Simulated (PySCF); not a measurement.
Gas-phase reaction: 2 SnH₂F₂ + O ⇌ SnF₄ + H₂O + SnH₂

Method: PySCF energies (xtb for GFN2) plus ideal-gas RRHO corrections (1 bar). † marks an energy on the PBE0/def2-TZVP geometry and frequencies; other levels use their own. CCSD(T) freezes the core. Open shells (unrestricted): O (multiplicity 3, electronic degeneracy 9); the rest are closed-shell singlets. GFN2 has no spin-polarisation term. Spin-orbit splitting is ignored; it lowers the true energy and changes the entropy of O. Sn: scalar-relativistic def2 core potential, no spin-orbit coupling. SnH₂F₂, SnH₂: computed as isolated molecules; such fragments, hydroxides, amides, oligomers or adducts are transient or little studied in the gas. CCSD(T) isn't extrapolated to the basis-set limit; its ΔH°(298 K) is -305.3 kJ in def2-SVP and -339.6 kJ in def2-TZVPP. The harmonic model lacks anharmonicity and excited electronic states, which grow with temperature; levels with a mode under 35 cm⁻¹ are left out.

```json
[
 {"level": "CCSD(T)/def2-SVP†", "ΔE electronic, kJ": "-321", "ΔH°(298 K), kJ": "-305", "ΔS°(298 K), J/K": "-3", "ΔG°(600 K), kJ": "-303"},
 {"level": "GFN2-xTB", "ΔE electronic, kJ": "-757", "ΔH°(298 K), kJ": "-736", "ΔS°(298 K), J/K": "9", "ΔG°(600 K), kJ": "-740"},
 {"level": "M06-2X/def2-TZVP†", "ΔE electronic, kJ": "-360", "ΔH°(298 K), kJ": "-344", "ΔS°(298 K), J/K": "-3", "ΔG°(600 K), kJ": "-342"},
 {"level": "PBE0/def2-QZVP†", "ΔE electronic, kJ": "-366", "ΔH°(298 K), kJ": "-351", "ΔS°(298 K), J/K": "-3", "ΔG°(600 K), kJ": "-348"},
 {"level": "PBE0/def2-SVP†", "ΔE electronic, kJ": "-340", "ΔH°(298 K), kJ": "-324", "ΔS°(298 K), J/K": "-3", "ΔG°(600 K), kJ": "-321"},
 {"level": "ωB97X-V/def2-TZVP†", "ΔE electronic, kJ": "-347", "ΔH°(298 K), kJ": "-332", "ΔS°(298 K), J/K": "-3", "ΔG°(600 K), kJ": "-329"}
]
```
ΔH° is lowest at GFN2-xTB and highest at CCSD(T)/def2-SVP†. No reference value is set beside these.
